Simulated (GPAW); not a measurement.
Band structure of Nb₃Au (P1, 4 atoms in the cell).

```yaml
crystal:
  lattice:
    - [1.73914, -2.20603, 0.00000]
    - [1.73914, 2.20603, 0.00000]
    - [0.00000, 0.00000, 9.35246]
  atoms:
    - { symbol: Nb, position: [0.47340, 0.54183, 0.74705] }
    - { symbol: Nb, position: [0.51012, 0.49404, 0.24618] }
    - { symbol: Nb, position: [0.99727, 0.02092, 0.51328] }
    - { symbol: Au, position: [0.01921, 0.94321, 0.99349] }
```

Method: PBEsol, GPAW PAW datasets PBEsol (made by gpaw-setup) (plane waves; GPAW).

Settings: mode = pw; ecut = 600 eV; xc = PBEsol; kpts = 7 7 2; mesh shift (steps) = 0 0 0; occupations.name = methfessel-paxton; occupations.width = 0.2 eV; occupations.order = 0; nbands = -8; convergence.density = 1e-05 e/electron; symmetry.symmorphic = false; symmetry.tolerance = 0.0005; maxiter = 150; bandpath_npoints = 40.

The starting cell comes from a database of computed structures (which also holds hypothetical and non-ambient phases and stackings), without a prior relaxation at this level. Its atoms were displaced at random from the sites of space group no. 65. Spin-orbit coupling is off. Spin polarisation is off.

Levels in eV from the Fermi level, bands 22 to 29:
```csv
point,22,23,24,25,26,27,28,29
Γ,-2.27,-1.61,-0.85,-0.74,0.34,1.09,1.58,2.48
X,-1.72,-1.26,-0.75,1.62,1.83,1.91,2.78,3.18
S,-1.46,-1.44,-1.06,0.12,1.07,1.50,2.37,2.63
R,-1.40,-1.27,-0.77,-0.01,0.32,0.93,2.35,2.62
A,-1.56,-0.75,-0.09,0.32,0.61,2.37,2.85,3.21
Z,-2.28,-1.58,-0.77,-0.51,-0.05,0.91,1.06,2.59
Y,-1.91,-1.39,-0.13,1.45,1.77,2.22,2.90,3.15
X1,-1.72,-1.26,-0.75,1.62,1.83,1.91,2.78,3.18
A1,-1.56,-0.75,-0.09,0.32,0.61,2.37,2.85,3.21
T,-1.73,-0.86,-0.24,0.89,1.84,2.42,2.66,3.21
```

Bands cross the Fermi level along this path, so the cell is metallic at this level.
